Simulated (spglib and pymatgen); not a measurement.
```yaml
crystal:
  lattice:
    - [0.00000, 6.15548, 6.15548]
    - [6.15548, 0.00000, 6.15548]
    - [6.15548, 6.15548, 0.00000]
  atoms:
    - { symbol: Ho, position: [0.70954, 0.70954, 0.29046] }
    - { symbol: Ho, position: [0.29046, 0.29046, 0.70954] }
    - { symbol: Ho, position: [0.29046, 0.70954, 0.70954] }
    - { symbol: Ho, position: [0.70954, 0.29046, 0.29046] }
    - { symbol: Ho, position: [0.70954, 0.29046, 0.70954] }
    - { symbol: Ho, position: [0.29046, 0.70954, 0.29046] }
    - { symbol: Al, position: [0.00000, 0.00000, 0.00000] }
    - { symbol: Al, position: [0.00000, 0.00000, 0.50000] }
    - { symbol: Al, position: [0.50000, 0.50000, 0.00000] }
    - { symbol: Al, position: [0.50000, 0.00000, 0.00000] }
    - { symbol: Al, position: [0.00000, 0.50000, 0.50000] }
    - { symbol: Al, position: [0.00000, 0.50000, 0.00000] }
    - { symbol: Al, position: [0.50000, 0.00000, 0.50000] }
    - { symbol: Cu, position: [0.87938, 0.87938, 0.36186] }
    - { symbol: Cu, position: [0.12062, 0.12062, 0.63814] }
    - { symbol: Cu, position: [0.12062, 0.63814, 0.12062] }
    - { symbol: Cu, position: [0.87938, 0.36186, 0.87938] }
    - { symbol: Cu, position: [0.87938, 0.87938, 0.87938] }
    - { symbol: Cu, position: [0.12062, 0.12062, 0.12062] }
    - { symbol: Cu, position: [0.63814, 0.12062, 0.12062] }
    - { symbol: Cu, position: [0.36186, 0.87938, 0.87938] }
    - { symbol: Cu, position: [0.67279, 0.67279, 0.98163] }
    - { symbol: Cu, position: [0.32721, 0.32721, 0.01837] }
    - { symbol: Cu, position: [0.32721, 0.01837, 0.32721] }
    - { symbol: Cu, position: [0.67279, 0.98163, 0.67279] }
    - { symbol: Cu, position: [0.67279, 0.67279, 0.67279] }
    - { symbol: Cu, position: [0.32721, 0.32721, 0.32721] }
    - { symbol: Cu, position: [0.01837, 0.32721, 0.32721] }
    - { symbol: Cu, position: [0.98163, 0.67279, 0.67279] }
```

Task: Convert this structure to an XYZ file.

Result: 
```xyz
29
Lattice="0.0000 6.1555 6.1555 6.1555 0.0000 6.1555 6.1555 6.1555 0.0000" Properties=species:S:1:pos:R:3 pbc="T T T"
Ho     6.1555     6.1555     8.7351
Ho     6.1555     6.1555     3.5758
Ho     8.7351     6.1555     6.1555
Ho     3.5758     6.1555     6.1555
Ho     6.1555     8.7351     6.1555
Ho     6.1555     3.5758     6.1555
Al     0.0000     0.0000     0.0000
Al     3.0777     3.0777     0.0000
Al     3.0777     3.0777     6.1555
Al     0.0000     3.0777     3.0777
Al     6.1555     3.0777     3.0777
Al     3.0777     0.0000     3.0777
Al     3.0777     6.1555     3.0777
Cu     7.6404     7.6404    10.8260
Cu     4.6705     4.6705     1.4849
Cu     4.6705     1.4849     4.6705
Cu     7.6404    10.8260     7.6404
Cu    10.8260    10.8260    10.8260
Cu     1.4849     1.4849     1.4849
Cu     1.4849     4.6705     4.6705
Cu    10.8260     7.6404     7.6404
Cu    10.1837    10.1837     8.2827
Cu     2.1272     2.1272     4.0283
Cu     2.1272     4.0283     2.1272
Cu    10.1837     8.2827    10.1837
Cu     8.2827     8.2827     8.2827
Cu     4.0283     4.0283     4.0283
Cu     4.0283     2.1272     2.1272
Cu     8.2827    10.1837    10.1837
```

Structure: Materials Project mp-1193845, relaxed with DFT. Worked out with spglib and pymatgen to 0.01 Å.
